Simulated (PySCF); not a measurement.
Gas-phase reaction: 4 ethylsilane + C2H2 (acetylene) + C2H6 → 4 (CH3)3SiH

Method: PySCF energies (xtb for GFN2) plus ideal-gas RRHO corrections (1 bar). † marks an energy on the PBE0/def2-TZVP geometry and frequencies; other levels use their own. 6-31G* has spherical d functions here. All species are closed-shell singlets. B3LYP is the form with VWN-RPA correlation.

```tsv
level	ΔH°(298 K), kJ
B3LYP/6-31G*	___
B3LYP/def2-TZVP†	-557
BLYP/def2-TZVP†	___
GFN2-xTB	-104
HF/def2-TZVP†	-515
M06-2X/def2-TZVP†	___
PBE/def2-SVP	-568
PBE/def2-TZVP†	___
PBE0/def2-TZVP	-622
r2SCAN/def2-TZVP†	-639
```

### Question
Fill in the missing entries.

### Answer

- B3LYP/6-31G*, ΔH°(298 K), kJ: -540
- BLYP/def2-TZVP†, ΔH°(298 K), kJ: -525
- M06-2X/def2-TZVP†, ΔH°(298 K), kJ: -610
- PBE/def2-TZVP†, ΔH°(298 K), kJ: -600
